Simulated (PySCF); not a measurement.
A run for PySCF: R-M06-2X/def2-TZVPP on CH3FOPb (SMILES C[O][Pb][F]), a point of a torsion scan. Elements past Kr take the def2 small-core potentials; no spin–orbit coupling.

```python
from pyscf import gto, dft

mol = gto.M(
    atom='''
    C    -1.02437889   -0.11116622    0.20019806
    O    -0.12237056    0.90225652   -0.09328033
    Pb    1.38406819    1.64930057   -1.28304038
    F     1.75169741    0.19722437   -2.77571706
    H    -0.94670883   -0.94424015   -0.50600119
    H    -2.04585550    0.28616322    0.16618039
    H    -0.83554184   -0.48813296    1.21249797
    ''',
    basis='def2-tzvpp',
    ecp={'Pb': 'def2-tzvpp'},
    charge=0, spin=0, verbose=4, max_memory=1800)
mf = dft.RKS(mol, xc='m062x').density_fit(auxbasis='def2-universal-jkfit')
mf.grids.level = 4
mf.conv_tol = 1e-9
mf.max_cycle = 150
mf.kernel()
mf.dip_moment()
```

The head of its log:

```
PySCF version 2.14.0

[INPUT] verbose = 4
[INPUT] num. atoms = 7
[INPUT] num. electrons = 48
[INPUT] charge = 0
[INPUT] spin (= nelec alpha-beta = 2S) = 0
[INPUT] symmetry False subgroup None
[INPUT] Mole.unit = angstrom
[INPUT] Symbol           X                Y                Z      unit          X                Y                Z       unit  Magmom
[INPUT]  1 C     -1.024378890000  -0.111166220000   0.200198060000 AA   -1.935795549886  -0.210073710103   0.378319504069 Bohr   0.0
[INPUT]  2 O     -0.122370560000   0.902256520000  -0.093280330000 AA   -0.231246844110   1.705017716903  -0.176274276509 Bohr   0.0
[INPUT]  3 Pb     1.384068190000   1.649300570000  -1.283040380000 AA    2.615509816822   3.116726374389  -2.424594924958 Bohr   0.0
[INPUT]  4 F      1.751697410000   0.197224370000  -2.775717060000 AA    3.310228358010   0.372700044390  -5.245345042683 Bohr   0.0
[INPUT]  5 H     -0.946708830000  -0.944240150000  -0.506001190000 AA   -1.789020408407  -1.784355279318  -0.956203667804 Bohr   0.0
[INPUT]  6 H     -2.045855500000   0.286163220000   0.166180390000 AA   -3.866106585435   0.540770112724   0.314035424373 Bohr   0.0
[INPUT]  7 H     -0.835541840000  -0.488132960000   1.212497970000 AA   -1.578945243215  -0.922437606773   2.291289089891 Bohr   0.0

nuclear repulsion = 180.601917447703
number of shells = 67
number of NR pGTOs = 277
number of NR cGTOs = 185
basis = def2-tzvpp
ecp = {'Pb': 'def2-tzvpp'}


******** <class 'pyscf.df.df_jk.DFRKS'> ********
method = DFRKS
initial guess = minao
damping factor = 0
level_shift factor = 0
DIIS = <class 'pyscf.scf.diis.CDIIS'>
diis_start_cycle = 1
diis_space = 8
diis_damp = 0
SCF conv_tol = 1e-09
SCF conv_tol_grad = None
SCF max_cycles = 150
direct_scf = False
XC library pyscf.dft.libxc version 7.1.2
    S. Lehtola, C. Steigemann, M. J. T. Oliveira, and M. A. L. Marques,  SoftwareX 7, 1–5 (2018)
XC functionals = m062x
    Y. Zhao and D. G. Truhlar,  Theor. Chem. Acc. 120, 215 (2008)
    Y. Zhao and D. G. Truhlar,  Theor. Chem. Acc. 120, 215 (2008)
radial grids:
    Treutler-Ahlrichs [JCP 102, 346 (1995); DOI:10.1063/1.469408] (M4) radial grids

becke partition: Becke, JCP 88, 2547 (1988); DOI:10.1063/1.454033
pruning grids: <function nwchem_prune>
grids dens level: 4
symmetrized grids: False
atomic radii adjust function: <function treutler_atomic_radii_adjust>
small_rho_cutoff = 0
Set gradient conv threshold to 3.16228e-05
Initial guess from minao.
tot grids = 166168
******** <class 'pyscf.df.df.DF'> ********
auxbasis = def2-universal-jkfit
init E= -375.59616685762
  HOMO = -0.59823040513532  LUMO = -0.543878324885505  gap/eV = 1.47900
cycle= 1 E= -406.944087221791  delta_E= -31.3  |g|= 1.93  |ddm|= 10.3
  HOMO = -0.118365345677457  LUMO = -0.00311501605941089  gap/eV = 3.13612
cycle= 2 E= -407.265038803079  delta_E= -0.321  |g|= 1.71  |ddm|= 5.52
  HOMO = -0.328529092395157  LUMO = -0.0441783613882336  gap/eV = 7.73758
```

Task: Give the final energy of this run.

Result: -407.7762 hartree.
